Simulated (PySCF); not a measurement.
C2H11FSi3, SMILES [SiH3][C@@H]([SiH2]C[SiH3])F. Coordinates come from a B3LYP-D3(BJ)/def2-SVP optimisation. The structure was generated by enumeration; whether it is a known compound was not checked. Other conformers were not sampled.

Computed equilibrium geometry at B3LYP-D3(BJ)/def2-SVP (PySCF confirms it by a frequency run) as bond lengths and angles (one conformer of several):
Atoms: F1 C2 Si3 Si4 C5 Si6 H7 H8 H9 H10 H11 H12 H13 H14 H15 H16 H17. Bonded distances (Å): F1–C2 1.414, C2–Si3 1.904, C2–Si4 1.907, C2–H7 1.107, Si3–H8 1.489, Si3–H9 1.489, Si3–H10 1.493, Si4–C5 1.886, Si4–H11 1.491, Si4–H12 1.490, C5–Si6 1.890, C5–H13 1.104, C5–H14 1.105, Si6–H15 1.492, Si6–H16 1.492, Si6–H17 1.493. Angles (°): F1–C2–Si3 107.5, F1–C2–Si4 107.5, F1–C2–H7 107.9, Si3–C2–Si4 116.2, Si3–C2–H7 108.7, Si4–C2–H7 108.8, C2–Si3–H8 109.6, C2–Si3–H9 109.8, C2–Si3–H10 109.0, H8–Si3–H9 109.6, H8–Si3–H10 109.3, H9–Si3–H10 109.6, C2–Si4–C5 110.3, C2–Si4–H11 108.3, C2–Si4–H12 108.3, C5–Si4–H11 110.7, C5–Si4–H12 110.4, H11–Si4–H12 108.8, Si4–C5–Si6 115.5, Si4–C5–H13 108.9, Si4–C5–H14 108.9, Si6–C5–H13 108.2, Si6–C5–H14 108.3, H13–C5–H14 106.7, C5–Si6–H15 110.1, C5–Si6–H16 110.2, C5–Si6–H17 110.7, H15–Si6–H16 108.5, H15–Si6–H17 108.7, H16–Si6–H17 108.6.
Charge 0, spin multiplicity 1.
